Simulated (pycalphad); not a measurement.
## Effect of Zn content in Mg-Zn

Computed with pycalphad from the COST 507 light-alloy database (1999), at 1 atm. The database dates from 1999; later assessments differ in places, in temperatures and in the compounds included. Amounts are mole fractions of atoms.

```
alloy              liquidus (K)  first solid  solidus (K)            phases at 375 K
-----------------  ------------  -----------  -----------  -------------------------
Mg-23.5Zn (at.%)            692       HCP_A3          614     HCP_A3 0.55, MGZN 0.45
Mg-35.25Zn (at.%)           685       MG2ZN3          614     MGZN 0.68, HCP_A3 0.32
Mg-47Zn (at.%)              792    LAVES_C14          614     MGZN 0.90, HCP_A3 0.10
Mg-94Zn (at.%)              650       HCP_ZN          640  HCP_ZN 0.61, MG2ZN11 0.39
```

Database names, with the compositions (at.%) that they take in these runs: MGZN: Zn 52 Mg 48; MG2ZN3: Zn 60 Mg 40; LAVES_C14: Zn 66 Mg 34; MG2ZN11: Zn 85 Mg 15. HCP_A3 is hcp; HCP_ZN is hcp (Zn).
